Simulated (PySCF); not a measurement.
Gas-phase reaction: TiCl4 + N + 3 H ⇌ TiCl3NH2 + HCl

Computed with PySCF and rigid-rotor harmonic-oscillator thermochemistry at 1 bar. † marks an energy on the PBE0/def2-TZVP geometry and frequencies; other levels use their own. MP2 and CCSD(T) freeze the core. 6-31G* has spherical d functions here. Open shells (unrestricted): N (multiplicity 4), H (multiplicity 2); the rest are closed-shell singlets. B3LYP is the form with VWN-RPA correlation. TiCl3NH2: computed as isolated molecules; such fragments, hydroxides, amides, oligomers or adducts are transient or little studied in the gas. MP2 isn't extrapolated to the basis-set limit; its ΔH°(298 K) is -999.2 kJ in def2-SVP and -1063.3 kJ in def2-TZVPP. CCSD(T) isn't extrapolated to the basis-set limit. The harmonic model lacks anharmonicity and excited electronic states, which grow with temperature; levels with a mode under 35 cm⁻¹ are left out. Soft modes under 120 cm⁻¹ make the harmonic entropy rough for TiCl4, TiCl3NH2. Warning, large T1 diagnostic: TiCl4, TiCl3NH2 (CCSD(T)/def2-SVP†).

| level | ΔE electronic, kJ | ΔH°(298 K), kJ | ΔS°(298 K), J/K | ΔG°(800 K), kJ |
|---|---|---|---|---|
| B3LYP/6-31G* | -1158 | -1094 | -274 | -865 |
| B3LYP/def2-TZVP† | -1178 | -1113 | -273 | -885 |
| CCSD(T)/def2-SVP† | -1082 | -1018 | -273 | -790 |
| HF/def2-TZVP† | -770 | -706 | -273 | -478 |
| M06-2X/def2-TZVP† | -1167 | -1102 | -273 | -874 |
| MP2/def2-SVP† | -1064 | -999 | -273 | -771 |
| MP2/def2-TZVPP† | -1128 | -1063 | -273 | -836 |
| PBE/def2-SVP | -1170 | -1108 | -273 | -880 |
| PBE/def2-TZVP† | -1178 | -1114 | -273 | -886 |
| LDA/def2-TZVP† | -1329 | -1264 | -273 | -1036 |
| ωB97M-V/def2-TZVP† | -1178 | -1113 | -273 | -886 |
ΔH° is lowest at LDA/def2-TZVP† and highest at HF/def2-TZVP†. No reference value is set beside these.
